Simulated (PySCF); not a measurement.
Si(H)2(vinyl)2 (C4H8Si), SMILES C([SiH2]C=C)=C.

Geometry optimised at B3LYP-D3(BJ)/def2-SVP. Other conformers were not sampled.

All values below come from PBE0/def2-TZVP run with PySCF.

Gas-phase values at a fixed geometry.

| Property | Value |
|---|---|
| total energy | -446.42482 hartree |
| point group | C2 |
| highest occupied level | -7.78 eV |
| lowest empty level | -0.72 eV |
| orbital gap | 7.07 eV |
| dipole moment | 0.148 e·Å |
| quadrupole, principal values (traceless, Buckingham form, about the centre of nuclear charge) | -3.09, -1.60, 4.69 D·Å |
| mean static polarisability | 76.3 bohr³ (11.31 Å³) |
| polarisability, principal values | 59.9, 60.9, 108.2 bohr³ |
